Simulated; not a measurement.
Potential energy curve for NH, triplet.

Levels: FCI = full CI/cc-pVDZ, frozen core run with an electronic-structure code; UHF/cc-pVDZ; UMP2 = MP2 on UHF/cc-pVDZ, frozen core; UCCSD = unnamed code with CCSD on UHF/cc-pVDZ, frozen core; UCCSD(T) = unnamed code with CCSD(T) on UHF/cc-pVDZ, frozen core; CASSCF(6,5)/cc-pVDZ; MRCISD+Q = FIC MRCISD+Q on CASSCF(6,5)/cc-pVDZ, frozen core run with an electronic-structure code; NEVPT2 = SC NEVPT2 on CASSCF(6,5)/cc-pVDZ, frozen core; NEVPT4(SD) = FIC NEVPT4(SD) on CASSCF(6,5)/cc-pVDZ, frozen core; UCCSDT = CCSDT on UHF/cc-pVDZ, frozen core; UCCSDT(Q) = CCSDT(Q) on UHF/cc-pVDZ, frozen core; UKS-PBE0 = unrestricted PBE0/cc-pVDZ; UKS-B3LYP = unrestricted B3LYP/cc-pVDZ.

Minimum and curvature come from a quartic fit to the scan points round the minimum, the wavenumber from the most abundant isotopes. The energy at the longest distance isn't given for restricted levels, nor where a curve turns over.

```json
[
 {"method": "FCI", "R at the minimum / Å": "1.056", "force constant / mdyn Å⁻¹": "5.65", "E(4.10 Å) − E(min) / eV": "3.104", "harmonic wavenumber / cm⁻¹": "3190"},
 {"method": "UHF", "R at the minimum / Å": "1.031", "force constant / mdyn Å⁻¹": "6.75", "E(4.10 Å) − E(min) / eV": "2.072", "harmonic wavenumber / cm⁻¹": "3490"},
 {"method": "UMP2", "R at the minimum / Å": "1.046", "force constant / mdyn Å⁻¹": "6.20", "E(4.10 Å) − E(min) / eV": "2.970", "harmonic wavenumber / cm⁻¹": "3350"},
 {"method": "UCCSD", "R at the minimum / Å": "1.054", "force constant / mdyn Å⁻¹": "5.76", "E(4.10 Å) − E(min) / eV": "3.071", "harmonic wavenumber / cm⁻¹": "3230"},
 {"method": "UCCSD(T)", "R at the minimum / Å": "1.056", "force constant / mdyn Å⁻¹": "5.68", "E(4.10 Å) − E(min) / eV": "3.096", "harmonic wavenumber / cm⁻¹": "3200"},
 {"method": "CASSCF(6,5)", "R at the minimum / Å": "1.059", "force constant / mdyn Å⁻¹": "5.37", "E(4.10 Å) − E(min) / eV": "2.670", "harmonic wavenumber / cm⁻¹": "3110"},
 {"method": "MRCISD+Q", "R at the minimum / Å": "1.056", "force constant / mdyn Å⁻¹": "5.66", "E(4.10 Å) − E(min) / eV": "3.083", "harmonic wavenumber / cm⁻¹": "3200"},
 {"method": "NEVPT2", "R at the minimum / Å": "1.058", "force constant / mdyn Å⁻¹": "5.58", "E(4.10 Å) − E(min) / eV": "3.061", "harmonic wavenumber / cm⁻¹": "3170"},
 {"method": "NEVPT4(SD)", "R at the minimum / Å": "1.057", "force constant / mdyn Å⁻¹": "5.63", "E(4.10 Å) − E(min) / eV": "3.076", "harmonic wavenumber / cm⁻¹": "3190"},
 {"method": "UCCSDT", "R at the minimum / Å": "1.056", "force constant / mdyn Å⁻¹": "5.65", "E(4.10 Å) − E(min) / eV": "3.100", "harmonic wavenumber / cm⁻¹": "3190"},
 {"method": "UCCSDT(Q)", "R at the minimum / Å": "1.056", "force constant / mdyn Å⁻¹": "5.65", "E(4.10 Å) − E(min) / eV": "3.103", "harmonic wavenumber / cm⁻¹": "3190"},
 {"method": "UKS-PBE0", "R at the minimum / Å": "1.051", "force constant / mdyn Å⁻¹": "5.88", "E(4.10 Å) − E(min) / eV": "3.518", "harmonic wavenumber / cm⁻¹": "3260"},
 {"method": "UKS-B3LYP", "R at the minimum / Å": "1.055", "force constant / mdyn Å⁻¹": "5.61", "E(4.10 Å) − E(min) / eV": "3.615", "harmonic wavenumber / cm⁻¹": "3180"}
]
```

The unrestricted determinant behind UHF, UMP2, UCCSD, UCCSD(T), UCCSDT, UCCSDT(Q) is spin-contaminated at 1.41 to 4.10 Å (<S²> up to 3.0, against 2.00 for a pure triplet). The unrestricted determinant behind UKS-PBE0, UKS-B3LYP is spin-contaminated at 1.72 to 4.10 Å (<S²> up to 3.0, against 2.00 for a pure triplet).
